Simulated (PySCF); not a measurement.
Gas-phase reaction: CH₃SiH₃ + 2 C₃H₄ (cyclic) ⇌ H₃SiCCH + 5 CH₂

Computed with PySCF and rigid-rotor harmonic-oscillator thermochemistry at 1 bar. † marks an energy on the PBE0/def2-TZVP geometry and frequencies; other levels use their own. MP2 and CCSD(T) freeze the core. Open shells (unrestricted): CH₂ (multiplicity 3); the rest are closed-shell singlets. B3LYP is the form with VWN-RPA correlation. MP2 isn't extrapolated to the basis-set limit; its ΔH°(298 K) is 1611.6 kJ in def2-SVP and 1652.9 kJ in def2-TZVPP. CCSD(T) isn't extrapolated to the basis-set limit; its ΔH°(298 K) is 1572.7 kJ in def2-SVP and 1596.0 kJ in def2-TZVPP. The harmonic model lacks anharmonicity and excited electronic states, which grow with temperature; levels with a mode under 35 cm⁻¹ are left out. Internal rotation in CH₃SiH₃ is treated as a harmonic vibration of one conformer, which makes the entropy rough.

```
level               ΔE electronic, kJ  ΔH°(298 K), kJ  ΔS°(298 K), J/K  ΔG°(1200 K), kJ
------------------  -----------------  --------------  ---------------  ---------------
B3LYP/def2-TZVP†                 1690            1605              504              974
BLYP/def2-TZVP†                  1693            1607              504              977
CCSD(T)/def2-SVP†                1658            1573              504              942
HF/def2-TZVP†                    1020             935              504              304
M06-2X/def2-TZVP†                1725            1640              504             1009
MP2/def2-TZVPP†                  1738            1653              504             1022
PBE/def2-TZVP†                   1782            1696              504             1066
PBE0/def2-SVP†                   1765            1679              504             1049
PBE0/def2-TZVP                   1727            1641              504             1011
ωB97M-V/def2-TZVP†               1761            1676              504             1045
ωB97X-V/def2-TZVP†               1801            1716              504             1085
```
ΔH° is lowest at HF/def2-TZVP† and highest at ωB97X-V/def2-TZVP†. No reference value is set beside these.
